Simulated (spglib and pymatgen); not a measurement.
## Cs2ScInI6 in Fm-3m

Space group Fm-3m (No. 225); a = 12.502 Å, b = 12.502 Å, c = 12.502 Å, α = 90.00°, β = 90.00°, γ = 90.00°

```csv
atom,site,symmetry,x,y,z
Cs,8c,-43m,0.2500,0.2500,0.2500
Sc,4a,m-3m,0.0000,0.0000,0.0000
In,4b,m-3m,0.5000,0.5000,0.5000
I,24e,4m.m,0.0000,0.0000,0.2323
```

Generate every atomic position in the conventional cell.

40 atoms, in fractional coordinates:

```json
[
 {"atom": "Cs", "x": "0.2500", "y": "0.2500", "z": "0.2500"},
 {"atom": "Cs", "x": "0.2500", "y": "0.2500", "z": "0.7500"},
 {"atom": "Cs", "x": "0.2500", "y": "0.7500", "z": "0.2500"},
 {"atom": "Cs", "x": "0.2500", "y": "0.7500", "z": "0.7500"},
 {"atom": "Cs", "x": "0.7500", "y": "0.2500", "z": "0.2500"},
 {"atom": "Cs", "x": "0.7500", "y": "0.2500", "z": "0.7500"},
 {"atom": "Cs", "x": "0.7500", "y": "0.7500", "z": "0.2500"},
 {"atom": "Cs", "x": "0.7500", "y": "0.7500", "z": "0.7500"},
 {"atom": "Sc", "x": "0.0000", "y": "0.0000", "z": "0.0000"},
 {"atom": "Sc", "x": "0.0000", "y": "0.5000", "z": "0.5000"},
 {"atom": "Sc", "x": "0.5000", "y": "0.0000", "z": "0.5000"},
 {"atom": "Sc", "x": "0.5000", "y": "0.5000", "z": "0.0000"},
 {"atom": "In", "x": "0.0000", "y": "0.0000", "z": "0.5000"},
 {"atom": "In", "x": "0.0000", "y": "0.5000", "z": "0.0000"},
 {"atom": "In", "x": "0.5000", "y": "0.0000", "z": "0.0000"},
 {"atom": "In", "x": "0.5000", "y": "0.5000", "z": "0.5000"},
 {"atom": "I", "x": "0.0000", "y": "0.0000", "z": "0.2323"},
 {"atom": "I", "x": "0.0000", "y": "0.0000", "z": "0.7677"},
 {"atom": "I", "x": "0.0000", "y": "0.2323", "z": "0.0000"},
 {"atom": "I", "x": "0.0000", "y": "0.2677", "z": "0.5000"},
 {"atom": "I", "x": "0.0000", "y": "0.5000", "z": "0.2677"},
 {"atom": "I", "x": "0.0000", "y": "0.5000", "z": "0.7323"},
 {"atom": "I", "x": "0.0000", "y": "0.7323", "z": "0.5000"},
 {"atom": "I", "x": "0.0000", "y": "0.7677", "z": "0.0000"},
 {"atom": "I", "x": "0.2323", "y": "0.0000", "z": "0.0000"},
 {"atom": "I", "x": "0.2323", "y": "0.5000", "z": "0.5000"},
 {"atom": "I", "x": "0.2677", "y": "0.0000", "z": "0.5000"},
 {"atom": "I", "x": "0.2677", "y": "0.5000", "z": "0.0000"},
 {"atom": "I", "x": "0.5000", "y": "0.0000", "z": "0.2677"},
 {"atom": "I", "x": "0.5000", "y": "0.0000", "z": "0.7323"},
 {"atom": "I", "x": "0.5000", "y": "0.2323", "z": "0.5000"},
 {"atom": "I", "x": "0.5000", "y": "0.2677", "z": "0.0000"},
 {"atom": "I", "x": "0.5000", "y": "0.5000", "z": "0.2323"},
 {"atom": "I", "x": "0.5000", "y": "0.5000", "z": "0.7677"},
 {"atom": "I", "x": "0.5000", "y": "0.7323", "z": "0.0000"},
 {"atom": "I", "x": "0.5000", "y": "0.7677", "z": "0.5000"},
 {"atom": "I", "x": "0.7323", "y": "0.0000", "z": "0.5000"},
 {"atom": "I", "x": "0.7323", "y": "0.5000", "z": "0.0000"},
 {"atom": "I", "x": "0.7677", "y": "0.0000", "z": "0.0000"},
 {"atom": "I", "x": "0.7677", "y": "0.5000", "z": "0.5000"}
]
```

Structure: Materials Project mp-1113068, relaxed with DFT. (spglib and pymatgen; tolerance 0.01 Å.)
